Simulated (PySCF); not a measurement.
Gas-phase reaction: 3 Al₂O + H₂O → 2 AlH + 4 AlO

Energies from PySCF, thermal terms from the rigid-rotor harmonic-oscillator model, ideal gas at 1 bar. 'Table' is the NASA 1993 thermochemical table (part measured, part estimated). After a fit of one offset per element over all species, the range-separated, M06-2X, PBE0/def2-QZVP and CCSD(T)/def2-TZVPP enthalpies, where run, lie to one side of the table for Al₂O (-34 kJ/mol), AlH (-36 kJ/mol): a fault of the table's entry, another state or a shared error of the levels is possible; this was not checked at source. S°(298 K) at PBE0/def2-TZVP differs from the NASA 1993 table for Al₂O (+6 J/mol/K); whether the harmonic model or the table's entry is off was not settled. † marks an energy on the PBE0/def2-TZVP geometry and frequencies; other levels use their own. 6-31G* has spherical d functions here. Open shells (unrestricted): AlO (multiplicity 2); the rest are closed-shell singlets. B3LYP is the form with VWN-RPA correlation. The harmonic model lacks anharmonicity and excited electronic states, which grow with temperature; levels with a mode under 35 cm⁻¹ are left out. Soft modes under 120 cm⁻¹ make the harmonic entropy rough for Al₂O. The table's entry may be an old estimate for Al₂O, AlH, AlO (not checked at source).

ΔH° and ΔS° at 298 K: table 1464 kJ, 303 J/K; B3LYP/6-31G* 1373 kJ, 279 J/K; BLYP/def2-TZVP† 1291 kJ, 285 J/K; M06-2X/def2-TZVP† 1539 kJ, 285 J/K.

### Question
With the heat capacities included, give log10 K at 500, 600, 800, 1400, 1800 K for each.

### Answer
```
T (K)   table  B3LYP/6-31G*  BLYP/def2-TZVP†  M06-2X/def2-TZVP†
-----  ------  ------------  ---------------  -----------------
500    -137.1        -129.0           -120.0             -145.9
600    -111.7        -105.1            -97.6             -119.2
800     -79.9         -75.3            -69.6              -85.8
1400    -39.1         -37.0            -33.6              -42.9
1800    -27.0         -25.7            -23.0              -30.2
```
Ten kJ in ΔG° is worth 1.04 decades in K at 500 K and 0.29 at 1800 K. Holding ΔH° and ΔS° at their 298 K values would give -26.6 (table), -25.3 (B3LYP/6-31G*), -22.6 (BLYP/def2-TZVP†) at 1800 K.
